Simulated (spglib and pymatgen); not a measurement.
Total pair distribution g(r) of the ideal crystal, all pairs weighted alike, broadened by a Gaussian of σ = 0.08 Å:

```
r (Å) | g(r)
      1.7 |  0.00
      1.8 | # 0.15
      1.9 | ########## 1.26
      2.0 | ################# 2.23
      2.1 | ###### 0.83
      2.2 | # 0.06
      2.3 |  0.00
      2.4 |  0.00
      2.5 |  0.01
      2.6 | ## 0.23
      2.7 | ######### 1.19
      2.8 | ################## 2.32
      2.9 | ##################### 2.68
      3.0 | ######################## 3.13
      3.1 | ############################## 3.84
      3.2 | ################# 2.15
      3.3 | #### 0.46
      3.4 |  0.03
      3.5 |  0.00
      3.6 |  0.03
      3.7 | ## 0.32
      3.8 | ##### 0.69
      3.9 | ###### 0.78
      4.0 | ######### 1.09
      4.1 | ####### 0.84
      4.2 | ####### 0.83
      4.3 | #### 0.54
      4.4 | #### 0.51
      4.5 | #### 0.45
      4.6 | ## 0.32
      4.7 | ###### 0.82
      4.8 | ############# 1.65
      4.9 | ####### 0.93
      5.0 | ##### 0.63
      5.1 | ############ 1.52
      5.2 | #################### 2.54
      5.3 | #################### 2.62
      5.4 | ############# 1.61
      5.5 | ##### 0.70
      5.6 | ##### 0.69
      5.7 | ##### 0.66
      5.8 | #### 0.52
      5.9 | ####### 0.93
      6.0 | ############## 1.79
```

### Question
To which candidate does the pair distribution belong?
A) Rb2HfF6, P-3m1 (No. 164), a = b = 6.0701 Å, c = 4.7682 Å, α = β = 90.00°, γ = 120.00°
B) RbCdF3, Pm-3m (No. 221), a = b = c = 4.4250 Å, α = β = γ = 90.00°
C) HfMnF6, Fm-3m (No. 225), a = b = c = 8.1784 Å, α = β = γ = 90.00°
D) RbMgF3, Pm-3m (No. 221), a = b = c = 4.0569 Å, α = β = γ = 90.00°

### Answer
A, Rb2HfF6, P-3m1 (No. 164), a = b = 6.0701 Å, c = 4.7682 Å, α = β = 90.00°, γ = 120.00°

Other candidates: RbMgF3, DFT-relaxed, Materials Project mp-8402; HfMnF6, DFT-relaxed, Materials Project mp-1205992; RbCdF3, DFT-relaxed, Materials Project mp-6951.

Structure: Materials Project mp-13947, relaxed with DFT. (spglib and pymatgen; tolerance 0.01 Å.)
